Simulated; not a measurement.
# 5-layer 2H-HfBr2 (2H stacking) in a perpendicular field, part 2 of 3

Wanted: the out-of-plane response of the 5-layer 2H-HfBr2 (2H stacking). A positive field points along +c.

Plane-wave DFT, PBE-D3(BJ), built-in PAW.

So far. Step 2 (Relaxing the slab): The lattice constant a goes from 3.798 to 3.458 Å.

### Step 3. Atoms held, field 0, start network

A sawtooth potential applies the field, turning back in the middle of the vacuum. With the dipole correction the typed value is the field outside the slab. The induced dipole is small, so the SCF threshold is tight.

The cell differs from the one that the last finished run ended in (c 94.008 → 49.318 Å).

The input, input.yaml:

```yaml
crystal:
  lattice:
    - [3.4581433856, 0.0, 0.0]
    - [-1.7290716928, 2.9948400218, 0.0]
    - [0.0, 0.0, 49.3184078266]
  atoms:
    - { symbol: Br, position: [0.3333333333, 0.6666666667, 0.182487643] }
    - { symbol: Hf, position: [0.0, 0.0, 0.2200617224] }
    - { symbol: Br, position: [0.3333333333, 0.6666666667, 0.2575567478] }
    - { symbol: Br, position: [0.0, 0.0, 0.3226308297] }
    - { symbol: Hf, position: [0.3333333333, 0.6666666667, 0.3600853478] }
    - { symbol: Br, position: [0.0, 0.0, 0.3975379964] }
    - { symbol: Br, position: [0.3333333333, 0.6666666667, 0.4625486819] }
    - { symbol: Hf, position: [0.0, 0.0, 0.5] }
    - { symbol: Br, position: [0.3333333333, 0.6666666667, 0.5374513181] }
    - { symbol: Br, position: [0.0, 0.0, 0.6024620036] }
    - { symbol: Hf, position: [0.3333333333, 0.6666666667, 0.6399146522] }
    - { symbol: Br, position: [0.0, 0.0, 0.6773691703] }
    - { symbol: Br, position: [0.3333333333, 0.6666666667, 0.7424432522] }
    - { symbol: Hf, position: [0.0, 0.0, 0.7799382776] }
    - { symbol: Br, position: [0.3333333333, 0.6666666667, 0.817512357] }
kpoints:
  mp_grid: { grid: [12, 12, 1] }
  band_path:
    path: [[0, 0, 0], [0.5, 0, 0], [0.33333333, 0.33333333, 0], [0, 0, 0]]
    npoints: 16
hamiltonian:
  xc: pbe
  dispersion: d3bj
scf:
  occupations: { method: fermi_dirac, width: 0.02585 }
  convergence: { dr2_threshold: 1.0e-10 }
efield:
  axis: 3
  dipole_correction: true
  ramp_position: 0.97
  ramp_width: 0.06
  amplitude: 0
output:
  dos: { projected: true, e_range: [-6, 5] }
  write_potential: true
  write_density: true
  volumetric_format: npy
  elf: true
```

Launch:

```sh
dft run input.yaml --threads 4 --pin off --max-ram 16384MiB --backend cpu --events-out ev --progress --plain --runs-dir out
```

Numbers of over 12 decimals in the logs are rounded to 6 here.

The program printed:

```text
[...]
Crystal: 15 atoms, lattice volume = 510.770 Å³
Basis set: ecut = 420 eV, 9927 PW (Γ)
Bands: 120, of which v1, the nominal top of the filled ones, is band 100 counted from 1 (99 counted from 0)
Symmetry: 6 space group operations
k-points: 19 of 144 (time reversal used)
[...]
SCF iter   1: F=—  HF=-106460.219287 eV  |F-HF|=—  |Δ(HF+E_count)|=         —  Δρ=3.90e-3  dr2=1.12e-1  ethr=1.77e-3  p=0.000 e·Å  D=7.75e-14 V/Å  ΔV_dip=-0.00 eV  dr2_dipole=1.19e-9  V_vac-E_F(+/−)=2.73/2.73 eV  ⟨swp⟩=7.4  Hψ=9110  notcnv=0  defer=1
efield: sawtooth ramp at fractional position 0.9700 (set: `efield.ramp_position`, or a place that a band, a saddle search or an elastic batch's reference lends), width 0.0600; the density the first Hamiltonian is built on has a dipole p = 0.000 e·Å; the dipole correction subtracts the counter field D = 7.75e-14 V/Å, which shifts the + side's vacuum level by -0.00 eV against the − side's; the planar-averaged density in the ramp window peaks in size at 4.9e-5 e/Å³
[...]
SCF iter   2: F=—  HF=-106460.203815 eV  |F-HF|=—  |Δ(HF+E_count)|=   1.55e-2  Δρ=2.00e-3  dr2=2.34e-2  ethr=5.58e-5  p=0.000 e·Å  D=3.08e-6 V/Å  ΔV_dip=-0.00 eV  dr2_dipole=7.58e-10  V_vac-E_F(+/−)=2.93/2.93 eV  ⟨swp⟩=2.6  Hψ=4335  notcnv=0  defer=232
[...]
SCF iter  12: F=-106460.202363 eV  HF=-106460.202363 eV  |F-HF|=5.09e-10  |Δ(HF+E_count)|=  1.89e-10  Δρ=7.62e-8  dr2=5.63e-11  ethr=1.00e-12  p=-0.000 e·Å  D=-1.27e-8 V/Å  ΔV_dip=0.00 eV  dr2_dipole=1.06e-15  V_vac-E_F(+/−)=3.05/3.05 eV  ⟨swp⟩=10.2  Hψ=10558  notcnv=0
SCF 1 converged in 12 iterations: F = -106460.202363 eV  dr2 = 5.63e-11
[...]
NSCF: frozen V_eff on 49 k-points
efield: sawtooth ramp at fractional position 0.9700 (kept from the solve that this one continues, or follows in the run), width 0.0600; the density the first Hamiltonian is built on has a dipole p = -0.000 e·Å; the dipole correction subtracts the counter field D = -1.27e-8 V/Å, which shifts the + side's vacuum level by +0.00 eV against the − side's; the planar-averaged density in the ramp window peaks in size at 4.5e-8 e/Å³
[...]
SCF converged after 12 iterations
Free energy (F): -106460.202363 eV
[...]
Internal energy: -106460.202363 eV  (E = F + TS)
E sigma→0 (E₀):  -106460.202363 eV
Entropy (-TS):   -0.000001 eV (-0.000 meV/atom)
Fermi energy:    7.546050 eV
Dipole field:    D = 0.000000 V/Å  (p = 0.000000 e·Å, saw-weighted, corrected)
Work function:   Φ+ = 3.0546 eV   Φ− = 3.0546 eV
Levels:          The Fermi level and band energies are counted from a zero that moves with the ramp; work functions are not
[...]
--- Band table (eV; the first three rows and the last of 19) ---
  k-point 0: bands = [... 96 lower, 6.1955, 6.3859, 6.5629, 6.6801, 8.5062, 8.5062, 8.5214, 8.5214, ... 16 higher]
  k-point 1: bands = [... 96 lower, 6.2478, 6.4052, 6.5515, 6.6480, 8.3644, 8.3728, 8.3976, 8.4236, ... 16 higher]
  k-point 2: bands = [... 96 lower, 6.3265, 6.3906, 6.4450, 6.4774, 8.0256, 8.0846, 8.1896, 8.3195, ... 16 higher]
  k-point 18: bands = [... 96 lower, 7.1627, 7.1999, 7.2404, 7.2722, 8.8625, 9.0086, 9.2177, 9.4450, ... 16 higher]
```

Wall time 2.1 min (4 threads of Arm Neoverse V1, shared host); peak memory 2.9 GiB.

The column dr2 measures how far the density is from self-consistency, as an energy; F and HF (Harris–Foulkes) agree once it is small.

Numbers from this step:

```yaml
dipole_along_the_normal: 4.17e-8 e·Å
gap_along_the_path: 0.5373 eV
smallest_direct_gap_along_the_path: 1.414 eV
ionisation_energy_upper_face: 3.328 eV
electron_affinity_upper_face: 2.791 eV
gap_the_smaller_of_path_and_mesh: 0.5373 eV
```

The electron's electrostatic potential energy less the Fermi level oscillates, so the rows of the table below give means over windows of 3.42 Å about each position, cut where the curve ends. Its maxima inside the range that stand out by 2 % of the span (Å: eV): 10.8: -8.47, 14.2: -1.56, 17.8: -8.50, 21.2: -1.56, 24.7: -8.49, 28.1: -1.56, 31.5: -8.50, 35.1: -1.56, 38.5: -8.47. Its minima: 10.0: -10.3, 11.8: -10.3, 16.9: -10.4, 18.6: -10.4, 23.7: -10.3, 25.6: -10.3, 30.7: -10.4, 32.5: -10.4, 37.5: -10.3, 39.3: -10.3.

Running mean over a fixed 2.6 Å (it still follows the layers) of the planar mean; the ramp of the sawtooth is left out. The electron's electrostatic potential energy less the Fermi level by z; means over each step:

z (Å), electron's electrostatic potential energy less the Fermi level (eV) and a bar from the least value:
```
     5.41        3.0 ##############################
     8.83       -5.8 ######
    12.25       -7.5 #
    15.67       -6.1 #####
    19.09       -7.7 #
    22.51       -6.0 #####
    25.93       -7.8 #
    29.35       -5.9 ######
    32.77       -7.9 
    36.19       -5.7 ######
    39.61       -8.0 
    43.03        2.1 ############################
```

The density of states has structure finer than the step of the table below, so its rows give means over 0.25 eV, whole bins alone (the curve runs from -6 to 1.47 eV). Peaks (eV: height): -5.310: 37.2, -1.200: 25.3, 0.890: 13.1.

The density of states by energy, zero at the Fermi level of the run, which the smearing sets inside the gap; means over each step:

energy (eV), density of states (states/eV a cell) and a bar:
```
    -5.75       12.3 #############
    -5.50       17.4 ###################
    -5.25       27.6 ##############################
    -5.00       19.2 #####################
    -4.75       15.0 ################
    -4.50       16.6 ##################
    -4.25       14.1 ###############
    -4.00        4.1 #####
    -3.75        0.1 
    -3.50        0.0 
    -3.25        0.0 
    -3.00        0.0 
    -2.75        0.0 
    -2.50        0.0 
    -2.25        0.0 
    -2.00        0.0 
    -1.75        1.2 #
    -1.50        8.8 ##########
    -1.25       18.1 ####################
    -1.00        7.0 ########
    -0.75        3.0 ###
    -0.50        1.7 ##
    -0.25        0.1 
     0.00        0.0 
     0.25        0.3 
     0.50        4.6 #####
     0.75        6.8 #######
     1.00        7.5 ########
     1.25        8.0 #########
```

Projected DOS per atom over height of the atomic layer and energy from the Fermi level. Layers: Br Hf Br Br Hf Br Br Hf Br Br Hf Br Br Hf Br from below.

Ten even steps from '0' (0.00 states/eV) to '9' (2.24 states/eV), each cell a mean:
```
050050050050050
040050050050040
040020030020040
000000000000000
000000000000000
000000000000000
020020020020020
090090090090090
080080080080080
000010010010000
000000000000000
000000000000000
000000000000000
000000000000000
000000000000000
000000000000000
413313313313314
616616616616616
516616616616615
829929929929928
727616717616727
514414414414415
```
Columns: height of the atomic layer (Å) from 9 to 40.3 (not evenly spaced); rows upwards: energy from the Fermi level (eV) from -5.96 to 1.42.

The electronic bands at the labelled points (eV, zero at the Fermi level of the run, which the smearing sets inside the gap):

| point | band 97 | band 98 | band 99 | band 100 | band 101 | band 102 | band 103 | band 104 |
| --- | --- | --- | --- | --- | --- | --- | --- | --- |
| Γ | -1.35 | -1.16 | -0.98 | -0.87 | 0.96 | 0.96 | 0.98 | 0.98 |
| halfway | -1.35 | -1.32 | -1.30 | -1.28 | 0.53 | 0.63 | 0.78 | 0.96 |
| M | -1.71 | -1.65 | -1.59 | -1.55 | 1.62 | 1.65 | 1.73 | 1.74 |
| halfway | -1.10 | -1.04 | -0.98 | -0.94 | 1.75 | 1.84 | 1.96 | 2.03 |
| K | -0.38 | -0.35 | -0.31 | -0.27 | 1.32 | 1.46 | 1.67 | 1.90 |
| halfway | -1.20 | -1.18 | -1.15 | -1.14 | 0.31 | 0.43 | 0.60 | 0.79 |
| Γ | -1.35 | -1.16 | -0.98 | -0.87 | 0.96 | 0.96 | 0.98 | 0.98 |

Electrostatic potential energy in the ca plane at fractional y = 0.667, with atoms of Br and Hf within 0.2 Å of it. With pseudopotentials it is smooth inside the atoms' cores, unlike the true potential.

Values in eV, 5 rows by 16 columns, each cell a mean:
```
 11  11  11  11  11  10  10   8   1  -3   6   9  10   6   3   6
 11  11  11  11  11  10   8   3   2   0   4   5  10   8   5   1
 11  11  11  11  11  10 -12 -45   2   5 -30 -31   8  10   6 -21
 11  11  11  11  11  10 -21 -57   0   6 -41 -43   8  10   6 -25
 11  11  11  11  11  10   3 -11   3   3  -5  -5   9   9   6  -7
```
Columns run along c (16.0 Å, from fractional 0.04 to 0.36 of the cell; values clipped at the 3rd and 97th percentile), rows up along a (3.5 Å). Atoms in or near the plane, at fractional coordinates: Br at (0.18, 0.33), Br at (0.26, 0.33), Hf at (0.36, 0.33).

ELF in the ca plane at fractional y = 0.667, with atoms of Br and Hf within 0.2 Å of it. It is the smooth field of the valence electrons, not physical close to the nuclei.

Ten even steps from '0' (0.00) to '9' (0.90), each cell a mean:
```
00000000000000000123321123102332100268988522
00000000000000000001110123101110000268998533
00000000000000002456652122114666410157887411
00000000000000136899996211158999851014564114
00000000000000258995488521379648983001121268
00000000000001368970038621486003994000011489
00000000000001368982158521387205984000111379
00000000000000247998898411269889971002342137
00000000000000024688884111136888730036776212
```
Columns run along c (16.0 Å, from fractional 0.04 to 0.36 of the cell), rows up along a (3.5 Å). Atoms in or near the plane, at fractional coordinates: Br at (0.18, 0.33), Br at (0.26, 0.33), Hf at (0.36, 0.33).

Valence density in the ca plane at fractional y = 0.667, with atoms of Br and Hf within 0.2 Å of it. It is the smooth field of the valence electrons, not physical close to the nuclei.

Ten steps, logarithmic in the rise over the least value, from '0' (0 e/Å³) to '9' (23 e/Å³), each cell a mean:
```
00000000000000000001111122111110000001222111
00000000000000000000001122210000000011222111
00000000000000000011111122111111000001221111
00000000000000000123322111112332100000111124
00000000000000001233332111123333310000001258
00000000000000001232133111123213310000001379
00000000000000001233233111123323310000001369
00000000000000000133332111123333210000011146
00000000000000000012221111111222100001111112
```
Columns run along c (16.0 Å, from fractional 0.04 to 0.36 of the cell), rows up along a (3.5 Å). Atoms in or near the plane, at fractional coordinates: Br at (0.18, 0.33), Br at (0.26, 0.33), Hf at (0.36, 0.33).

The gap is 0.54 eV, with the valence edge 3.33 eV and the conduction edge 2.79 eV under the upper vacuum level. Spin-orbit coupling, left out in this run, matters for the bands of elements this heavy.

### Step 4. Atoms held, field 0.1 V/Å

Changes to input.yaml since step 3:

```diff
@@ -37,5 +37,4 @@
   ramp_width: 0.06
-  amplitude: 0
+  amplitude: 0.1
 output:
-  dos: { projected: true, e_range: [-6, 5] }
   write_potential: true
@@ -43,2 +42 @@
   volumetric_format: npy
-  elf: true
```

The program printed:

```text
[...]
Crystal: 15 atoms, lattice volume = 510.770 Å³
Basis set: ecut = 420 eV, 9927 PW (Γ)
Bands: 120, of which v1, the nominal top of the filled ones, is band 100 counted from 1 (99 counted from 0)
Symmetry: 6 space group operations
k-points: 19 of 144 (time reversal used)
[...]
k-point 0: bands = [... 96 lower, 6.1979, 6.3928, 6.5735, 6.7783, 8.2835, 8.2835, 8.4213, 8.4213, ... 16 higher]
  k-point 1: bands = [... 96 lower, 6.2414, 6.4123, 6.5702, 6.7587, 8.1245, 8.2845, 8.3581, 8.4110, ... 16 higher]
  k-point 2: bands = [... 96 lower, 6.2624, 6.3911, 6.5163, 6.6518, 7.8570, 8.0694, 8.2233, 8.3614, ... 16 higher]
  k-point 18: bands = [... 96 lower, 7.0752, 7.2016, 7.3275, 7.4685, 8.7662, 9.0062, 9.2228, 9.3398, ... 16 higher]
[key lines of the parts left out:]
SCF converged after 15 iterations
Free energy (F): -106460.210331 eV
Fermi energy:    7.574896 eV
Dipole field:    D = 0.056985 V/Å  (p = 0.160852 e·Å, saw-weighted, corrected)
```

Run time: 2.2 min. Hardware: 4 threads; peak memory 2.5 GiB; 8.6 min of CPU time.

The dipole is 0.161 e·Å, and the gap 0.216 eV.

### Step 5. Single point, field -0.1 V/Å

Changes to input.yaml since step 4:

```diff
@@ -37,3 +37,3 @@
   ramp_width: 0.06
-  amplitude: 0.1
+  amplitude: -0.1
 output:
```

The program printed:

```text
[...]
Crystal: 15 atoms, lattice volume = 510.770 Å³
Basis set: ecut = 420 eV, 9927 PW (Γ)
Bands: 120, of which v1, the nominal top of the filled ones, is band 100 counted from 1 (99 counted from 0)
Symmetry: 6 space group operations
k-points: 19 of 144 (time reversal used)
[...]
k-point 0: bands = [... 96 lower, 6.1979, 6.3928, 6.5735, 6.7782, 8.2835, 8.2835, 8.4213, 8.4213, ... 16 higher]
  k-point 1: bands = [... 96 lower, 6.2414, 6.4123, 6.5702, 6.7587, 8.1245, 8.2845, 8.3581, 8.4110, ... 16 higher]
  k-point 2: bands = [... 96 lower, 6.2624, 6.3911, 6.5163, 6.6518, 7.8570, 8.0694, 8.2233, 8.3614, ... 16 higher]
  k-point 18: bands = [... 96 lower, 7.0752, 7.2016, 7.3275, 7.4685, 8.7662, 9.0062, 9.2228, 9.3398, ... 16 higher]
[key lines of the parts left out:]
SCF converged after 15 iterations
Free energy (F): -106460.210331 eV
Fermi energy:    7.574897 eV
Dipole field:    D = -0.056985 V/Å  (p = -0.160851 e·Å, saw-weighted, corrected)
```

Run time: 2.2 min. Hardware: 4 threads; peak memory 2.5 GiB; 8.6 min of CPU time.

The dipole is -0.161 e·Å, and the gap 0.216 eV.

### Step 6. Atoms held, field 0.2 V/Å

Changes to input.yaml since step 5:

```diff
@@ -37,3 +37,3 @@
   ramp_width: 0.06
-  amplitude: -0.1
+  amplitude: 0.2
 output:
```

The program printed:

```text
[...]
Crystal: 15 atoms, lattice volume = 510.770 Å³
Basis set: ecut = 420 eV, 9927 PW (Γ)
Bands: 120, of which v1, the nominal top of the filled ones, is band 100 counted from 1 (99 counted from 0)
Symmetry: 6 space group operations
k-points: 19 of 144 (time reversal used)
[...]
k-point 0: bands = [... 96 lower, 6.1848, 6.3993, 6.5960, 6.8269, 8.2018, 8.2018, 8.3970, 8.3970, ... 16 higher]
  k-point 1: bands = [... 96 lower, 6.2242, 6.4188, 6.5970, 6.8109, 8.0389, 8.2598, 8.2767, 8.4177, ... 16 higher]
  k-point 2: bands = [... 96 lower, 6.2368, 6.3976, 6.5512, 6.7170, 7.7812, 8.0487, 8.2320, 8.3946, ... 16 higher]
  k-point 18: bands = [... 96 lower, 7.0501, 7.2082, 7.3616, 7.5337, 8.7157, 8.9938, 9.2261, 9.2572, ... 16 higher]
[key lines of the parts left out:]
SCF converged after 26 iterations
Free energy (F): -106460.235384 eV
Fermi energy:    7.572703 eV
Dipole field:    D = 0.121350 V/Å  (p = 0.342535 e·Å, saw-weighted, corrected)
```

Wall time 2.4 min (4 threads); peak memory 2.5 GiB.

The dipole is 0.343 e·Å, and the gap 0.087 eV.

(Continued in part 3 of 3.)

[Logs are printed without paths, hosts, clocks, repeated set-up lines and the standing remarks that a program may print on its own settings, such as how far it seeks lower states.]

[Hosts, paths, dates, database ids (printed as entryN), source tags and the programs' standing remarks are cut or masked in the printed files.]

[Maps of the electrostatic potential energy from the program leave out the sawtooth potential of an applied field or a dipole correction, so their vacuum need not be flat; planar profiles and work functions include it.]
